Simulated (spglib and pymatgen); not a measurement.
Here is the system:

```yaml
crystal:
  lattice:
    - [2.49302, 1.43935, 4.40134]
    - [-2.49302, 1.43935, 4.40134]
    - [0.00000, -2.87869, 4.40134]
  atoms:
    - { symbol: Mg, position: [0.50000, 0.50000, 0.50000] }
    - { symbol: Cr, position: [0.00000, 0.00000, 0.00000] }
    - { symbol: F, position: [0.23743, 0.87745, 0.64452] }
    - { symbol: F, position: [0.76257, 0.12255, 0.35548] }
    - { symbol: F, position: [0.87745, 0.64452, 0.23743] }
    - { symbol: F, position: [0.12255, 0.35548, 0.76257] }
    - { symbol: F, position: [0.64452, 0.23743, 0.87745] }
    - { symbol: F, position: [0.35548, 0.76257, 0.12255] }
```

Task: What is the symmetry of this crystal? Give space group, standard cell and sites.

Result: Trigonal, point group -3, Pearson symbol hR8; the primitive cell holds 8 atoms. Sites, in one of the equivalent choices of origin:

Space group R-3, hexagonal axes (No. 148); a = 4.9860 Å, b = 4.9860 Å, c = 13.2040 Å, α = 90.00°, β = 90.00°, γ = 120.00°

```json
[
 {"atom": "Mg", "site": "3b", "symmetry": "-3.", "x": "0.0000", "y": "0.0000", "z": "0.5000"},
 {"atom": "Cr", "site": "3a", "symmetry": "-3.", "x": "0.0000", "y": "0.0000", "z": "0.0000"},
 {"atom": "F", "site": "18f", "symmetry": "1", "x": "0.3914", "y": "0.0157", "z": "0.2531"}
]
```

Coordinates from mp-554955 of the Materials Project (computed, not measured). Analysis: spglib and pymatgen, 0.01 Å.
